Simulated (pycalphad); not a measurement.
All values are pycalphad results on the COST 507 light-alloy database (1999) (1 atm), not direct measurements. The database dates from 1999; later assessments differ in places, in temperatures and in the compounds included. Kinetics are ignored, which matters at the lower temperatures.

Molar enthalpy of Al-1.889Mg-0.03871Li (wt.%) in equilibrium (SER reference):

| T (K) | H (kJ/mol) | phases |
|---|---|---|
| 1100 | 33.88 | LIQUID |
| 1060 | 32.61 | LIQUID |
| 1020 | 31.34 | LIQUID |
| 980 | 30.07 | LIQUID |
| 960 | 29.43 | LIQUID |
| 940 | 28.79 | LIQUID |
| 900 | 17.16 | FCC_A1 |
| 880 | 16.51 | FCC_A1 |
| 860 | 15.86 | FCC_A1 |
| 820 | 14.60 | FCC_A1 |
| 780 | 13.36 | FCC_A1 |
| 740 | 12.16 | FCC_A1 |
| 700 | 10.98 | FCC_A1 |
| 660 | 9.82 | FCC_A1 |
| 620 | 8.67 | FCC_A1 |
| 580 | 7.55 | FCC_A1 |
| 540 | 6.44 | FCC_A1 |
| 500 | 5.35 | FCC_A1 |
| 460 | 4.28 | FCC_A1 |
| 420 | 3.23 | FCC_A1 |
| 380 | 2.13 | FCC_A1 + ALMG_BETA |

Cooling from 940 K to 900 K, across the freezing range, releases 11.6 kJ/mol, or 432 J/g. The slope is 32 J/(mol K) in the liquid and 33 J/(mol K) just below the solidus, where it includes any heat of precipitation. Liquidus 924 K, solidus 903 K. Changes were sought between steps of 20 K, so a narrower field can be missed.

Database names, with the compositions (at.%) that they take in these runs: ALMG_BETA: Al 61 Mg 39. FCC_A1 is fcc.
